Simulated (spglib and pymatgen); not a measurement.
O2: monoclinic, a = 7.6980 Å, b = 9.3376 Å, c = 4.7518 Å, α = 90.00°, β = 119.88°, γ = 90.00°.

Problem. Compute d for (-1 0 1) and (130) and their interplanar angle.

Solution. d(-1 0 1) = 4.708 Å, d(130) = 2.821 Å, angle between normals 93.3°; both lie in the zone [-3 1 -3].

Problem. Give the spacings of the planes (-1 -1 2) and (1 2 -2) and the angle between them.

Solution. d(-1 -1 2) = 2.253 Å, d(1 2 -2) = 2.078 Å, angle between normals 167.5°; both lie in the zone [-2 0 -1].

Problem. Give the spacings of the planes (1 -1 1) and (3 -1 -2) and the angle between them.

Solution. d(1 -1 1) = 2.784 Å, d(3 -1 -2) = 2.077 Å, angle between normals 96.9°; both lie in the zone [352].

The structure is the DFT-relaxed one (GGA, GGA+U or r2SCAN) of Materials Project entry mp-1087546. Analysis: spglib and pymatgen, 0.01 Å.
